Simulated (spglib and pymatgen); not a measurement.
Na3SiBiCO7 structure problem

Space group P2₁/m (No. 11); a = 5.243 Å, b = 7.192 Å, c = 9.474 Å, α = 90.00°, β = 90.70°, γ = 90.00°

| atom | site | symmetry | x | y | z |
|---|---|---|---|---|---|
| Na | 2e | m | 0.2313 | 0.2500 | 0.9129 |
| Na | 4f | 1 | 0.2461 | 0.5118 | 0.2532 |
| Si | 2e | m | 0.2915 | 0.2500 | 0.5952 |
| Bi | 2e | m | 0.7710 | 0.2500 | 0.3669 |
| C | 2e | m | 0.7305 | 0.2500 | 0.0524 |
| O | 2e | m | 0.2787 | 0.7500 | 0.0841 |
| O | 2e | m | 0.9520 | 0.2500 | 0.1180 |
| O | 2e | m | 0.5198 | 0.2500 | 0.1246 |
| O | 4f | 1 | 0.1948 | 0.0678 | 0.6851 |
| O | 2e | m | 0.6074 | 0.2500 | 0.5899 |
| O | 2e | m | 0.1896 | 0.2500 | 0.4269 |

**Question.** Which lines does a powder of this crystal give with neutron radiation (λ = 1.5401 Å)?

**Answer.** Simulated powder pattern, neutron, λ = 1.5401 Å (kinematic, ideal powder, no thermal factors, coherent scattering alone; the 30 strongest lines at most, above 1 %, up to 2θ = 90°):

```csv
2θ (°),d (Å),I/Imax (%),hkl
20.95,4.236,19,(110)
22.88,3.882,33,(-1 1 1)
24.73,3.596,100,(020)
28.37,3.142,16,(112)
31.19,2.864,80,(022)
34.17,2.621,51,(200)
37.95,2.368,20,(004)
38.70,2.324,27,(031)
41.37,2.180,29,(130)
41.47,2.175,36,(212)
42.01,2.149,16,(104)
44.60,2.029,18,(-2 0 3)
45.82,1.978,68,(024)
46.75,1.941,34,(-2 2 2)
50.70,1.798,28,(-1 3 3)
50.72,1.798,64,(040)
55.54,1.653,58,(232)
56.27,1.633,16,(302)
61.64,1.503,19,(-3 1 3)
62.58,1.483,18,(240)
64.37,1.446,16,(026)
65.06,1.432,16,(044)
71.23,1.322,25,(216)
73.05,1.294,18,(-3 3 3)
73.11,1.293,17,(-1 1 7)
79.95,1.199,35,(060)+(-1 5 4)
80.94,1.186,23,(046)
82.05,1.173,21,(236)
84.47,1.146,26,(-2 2 7)+(055)
84.70,1.143,18,(-4 3 1)
```

Coordinates from mp-768663 of the Materials Project (computed, not measured). Analysis: spglib and pymatgen, 0.01 Å.
